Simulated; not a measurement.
C2H2 (SMILES [C]=C), charge 0, multiplicity 1, relaxed at each level with the program; harmonic frequencies from differences of analytic forces, average atomic masses, frozen cores.

```
level               C1–C2 (Å)  C1–H3 (Å)  C1–H4 (Å)  C2–C1–H3 (°)  C2–C1–H4 (°)  H3–C1–H4 (°)  dipole (D)
------------------  ---------  ---------  ---------  ------------  ------------  ------------  ----------
HF/def2-TZVPP          1.2858     1.0762     1.0762         119.8         119.8         120.4        2.37
PBE/def2-TZVPP         1.2988     1.0957     1.0957         120.8         120.8         118.5        2.56
r2SCAN/def2-TZVPP      1.2916     1.0879     1.0879         120.6         120.6         118.9        2.58
B3LYP/def2-TZVPP       1.2908     1.0866     1.0866         120.4         120.4         119.1        2.50
PBE0/def2-TZVPP        1.2905     1.0876     1.0876         120.3         120.3         119.4        2.51
wB97X-V/def2-TZVPP     1.2923     1.0879     1.0879         120.0         120.0         120.0        2.47
MP2/cc-pVTZ            1.2994     1.0837     1.0837         119.6         119.6         120.7        2.38
CCSD(T)/cc-pVDZ        1.3268     1.1010     1.1010         120.2         120.2         119.6        2.18
CCSD(T)/cc-pVTZ        1.3070     1.0863     1.0863         120.1         120.1         119.8        2.31
```

Doubts at one or more of the structures used: a restricted determinant that unrestricted orbitals would lower (MP2/cc-pVTZ, CCSD(T)/cc-pVDZ, CCSD(T)/cc-pVTZ).
